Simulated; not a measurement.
Level of theory: frozen-core CCSD(T)/cc-pVTZ // PBE0-D3(BJ)/def2-SVP.

Input for the program:
```yaml
crystal:
  periodic: [false, false, false]
  atoms:
    - { symbol: Ga, position_ang: [0.209036, 0.029251, -0.070774] }
    - { symbol: H, position_ang: [0.001538, 0.270819, -1.623565] }
    - { symbol: H, position_ang: [0.248591, 1.290745, 0.87852] }
    - { symbol: H, position_ang: [0.894327, -1.318162, 0.386623] }
    - { symbol: C, position_ang: [-2.223293, -1.804647, -0.126256] }
    - { symbol: O, position_ang: [-1.800524, -0.551612, 0.37165] }
    - { symbol: C, position_ang: [-2.78453, 0.459697, 0.29489] }
    - { symbol: H, position_ang: [-2.47143, -1.738842, -1.19967] }
    - { symbol: H, position_ang: [-1.394094, -2.508718, 0.014802] }
    - { symbol: H, position_ang: [-3.104725, -2.154335, 0.435718] }
    - { symbol: H, position_ang: [-2.353654, 1.368322, 0.732855] }
    - { symbol: H, position_ang: [-3.676824, 0.160227, 0.868654] }
    - { symbol: H, position_ang: [-3.067737, 0.655208, -0.753739] }
basis:
  gaussian: { orbitals: cc-pVTZ }
correlation:
  method: ccsd_t
```

Output:

```
Functional definition: HF
1486 factors; integrals over basis functions are off by at most 1.7e-3 eV
mean field evaluation 1: about -56574.3152 eV, gradient 2.6e1 eV
mean field evaluation 2: about -56574.4926 eV, gradient 2.6e1 eV
mean field evaluation 4: about -56576.4416 eV, gradient 4.7e0 eV
mean field evaluation 8: about -56576.4832 eV, gradient 1.4e-1 eV
mean field evaluation 16: about -56576.3033 eV, gradient 5.2e-1 eV
mean field -56576.48328282 eV, -2079.1474117258 hartree, gradient 9.5e-6 eV, S^2 0.000000; 0 other end points of the search recorded, 0 dependent functions left out
12 core orbitals not correlated
reference -56576.48328282 eV, -2079.1474117258 hartree; 18, 18 occupied and 229, 229 virtual orbitals, 1486 factors
second order -21.44300453 eV of doubles, -0.00000000 eV of singles
cycle   1  -21.94797134 eV  change   -5.0e-1 eV  update   1.1e-1
cycle   2  -22.62433137 eV  change   -6.8e-1 eV  update   3.2e-2
cycle   3  -22.74146027 eV  change   -1.2e-1 eV  update   1.5e-2
cycle   4  -22.73282320 eV  change    8.6e-3 eV  update   3.0e-3
cycle   5  -22.73330307 eV  change   -4.8e-4 eV  update   1.2e-3
cycle   6  -22.73346391 eV  change   -1.6e-4 eV  update   3.1e-4
cycle   7  -22.73325431 eV  change    2.1e-4 eV  update   1.2e-4
cycle   8  -22.73323874 eV  change    1.6e-5 eV  update   4.0e-5
perturbative correction -0.85926621 eV, -0.0315774508 hartree
Total energy: -56600.07578776 eV, -2080.0144202910 hartree
```

Cost: around 13 core-minutes (rough).
